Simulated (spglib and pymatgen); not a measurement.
Space group I4/mmm (No. 139); a = b = 5.4039 Å, c = 28.0625 Å, α = β = γ = 90.00°

```json
[
 {"atom": "Cs", "site": "4e", "symmetry": "4mm", "x": "0.0000", "y": "0.0000", "z": "0.3171"},
 {"atom": "Cs", "site": "2b", "symmetry": "4/mmm", "x": "0.0000", "y": "0.0000", "z": "0.5000"},
 {"atom": "Ca", "site": "4e", "symmetry": "4mm", "x": "0.0000", "y": "0.0000", "z": "0.0976"},
 {"atom": "Cl", "site": "8g", "symmetry": "2mm.", "x": "0.0000", "y": "0.5000", "z": "0.0951"},
 {"atom": "Cl", "site": "4e", "symmetry": "4mm", "x": "0.0000", "y": "0.0000", "z": "0.1939"},
 {"atom": "Cl", "site": "2a", "symmetry": "4/mmm", "x": "0.0000", "y": "0.0000", "z": "0.0000"}
]
```

Expand the sites to the full conventional cell.

24 atoms, in fractional coordinates:

```
atom       x       y       z
----  ------  ------  ------
Cs    0.0000  0.0000  0.3171
Cs    0.0000  0.0000  0.6829
Cs    0.5000  0.5000  0.1829
Cs    0.5000  0.5000  0.8171
Cs    0.0000  0.0000  0.5000
Cs    0.5000  0.5000  0.0000
Ca    0.0000  0.0000  0.0976
Ca    0.0000  0.0000  0.9024
Ca    0.5000  0.5000  0.4024
Ca    0.5000  0.5000  0.5976
Cl    0.0000  0.5000  0.0951
Cl    0.0000  0.5000  0.4049
Cl    0.0000  0.5000  0.5951
Cl    0.0000  0.5000  0.9049
Cl    0.5000  0.0000  0.0951
Cl    0.5000  0.0000  0.4049
Cl    0.5000  0.0000  0.5951
Cl    0.5000  0.0000  0.9049
Cl    0.0000  0.0000  0.1939
Cl    0.0000  0.0000  0.8061
Cl    0.5000  0.5000  0.3061
Cl    0.5000  0.5000  0.6939
Cl    0.0000  0.0000  0.0000
Cl    0.5000  0.5000  0.5000
```

Structure: Materials Project mp-1213703, relaxed with DFT. Analysis: spglib and pymatgen, 0.01 Å.
